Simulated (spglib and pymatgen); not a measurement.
Here is the system:

```yaml
crystal:
  lattice:
    - [5.02648, 0.00000, 0.00000]
    - [-2.51324, 4.35306, 0.00000]
    - [0.00000, 0.00000, 8.11844]
  atoms:
    - { symbol: Ti, position: [0.33333, 0.66667, 0.06543] }
    - { symbol: Ti, position: [0.66667, 0.33333, 0.93457] }
    - { symbol: Ti, position: [0.66667, 0.33333, 0.56543] }
    - { symbol: Ti, position: [0.33333, 0.66667, 0.43457] }
    - { symbol: Zn, position: [0.00000, 0.00000, 0.00000] }
    - { symbol: Zn, position: [0.00000, 0.00000, 0.50000] }
    - { symbol: Zn, position: [0.82867, 0.65735, 0.25000] }
    - { symbol: Zn, position: [0.17133, 0.34265, 0.75000] }
    - { symbol: Zn, position: [0.17133, 0.82867, 0.75000] }
    - { symbol: Zn, position: [0.82867, 0.17133, 0.25000] }
    - { symbol: Zn, position: [0.34265, 0.17133, 0.25000] }
    - { symbol: Zn, position: [0.65735, 0.82867, 0.75000] }
```

Determine the space group and list the independent atoms.

Hexagonal, point group 6/mmm, Pearson symbol hP12; the primitive cell holds 12 atoms. Sites, in one of the equivalent choices of origin:

Space group P6₃/mmc (No. 194); a = b = 5.0265 Å, c = 8.1184 Å, α = β = 90.00°, γ = 120.00°

```json
[
 {"atom": "Ti", "site": "4f", "symmetry": "3m.", "x": "0.3333", "y": "0.6667", "z": "0.0654"},
 {"atom": "Zn", "site": "2a", "symmetry": "-3m.", "x": "0.0000", "y": "0.0000", "z": "0.0000"},
 {"atom": "Zn", "site": "6h", "symmetry": "mm2", "x": "0.3427", "y": "0.1713", "z": "0.2500"}
]
```

Coordinates from mp-30882 of the Materials Project (computed, not measured). Worked out with spglib and pymatgen to 0.01 Å.
